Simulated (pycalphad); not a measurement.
**Effect of Li content in Al-Li**

Source of the numbers: pycalphad with the COST 507 light-alloy database (1999); pressure 1 atm. The data set is of 1999 and partly superseded. Phase fractions are per mole of atoms.

```csv
alloy,liquidus (K),first solid,solidus (K),phases at 580 K
Al-7.89Li (at.%),___,FCC_A1,___,___
Al-10.52Li (at.%),925,FCC_A1,908,"FCC_A1 0.86, ALLI 0.14"
Al-21.04Li (at.%),893,FCC_A1,869,"FCC_A1 0.61, ALLI 0.39"
Al-31.56Li (at.%),912,ALLI,869,"ALLI 0.64, FCC_A1 0.36"
Al-42.08Li (at.%),965,ALLI,869,"ALLI 0.89, FCC_A1 0.11"
```

Task: What belongs in the gaps?

Result: 
- Al-7.89Li (at.%), liquidus (K): 929
- Al-7.89Li (at.%), solidus (K): 922
- Al-7.89Li (at.%), phases at 580 K: FCC_A1 0.93, ALLI 0.07

Database names, with the compositions (at.%) that they take in these runs: ALLI: Al 52-54 Li 46-48. FCC_A1 is fcc.
